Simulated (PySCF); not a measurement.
Gas-phase reaction: 2 GeH₃F + 4 HCl = 2 GeH₂Cl₂ + F₂ + 3 H₂

Energies from PySCF, thermal terms from the rigid-rotor harmonic-oscillator model, ideal gas at 1 bar. † marks an energy on the PBE0/def2-TZVP geometry and frequencies; other levels use their own. MP2 freezes the core. 6-31G* has spherical d functions here. All species are closed-shell singlets. B3LYP is the form with VWN-RPA correlation. Ge: all electrons, no relativistic terms. MP2 isn't extrapolated to the basis-set limit.

```tsv
level	ΔH°(298 K), kJ
B3LYP/6-31G*	327
B3LYP/def2-TZVP†	___
MP2/def2-SVP†	___
PBE/def2-SVP	351
PBE0/def2-QZVP†	411
PBE0/def2-SVP†	___
r2SCAN/def2-TZVP†	370
ωB97M-V/def2-TZVP†	___
```

**Question.** Some entries are withheld; supply them.

**Answer.** 
- B3LYP/def2-TZVP†, ΔH°(298 K), kJ: 399
- MP2/def2-SVP†, ΔH°(298 K), kJ: 430
- PBE0/def2-SVP†, ΔH°(298 K), kJ: 389
- ωB97M-V/def2-TZVP†, ΔH°(298 K), kJ: 387
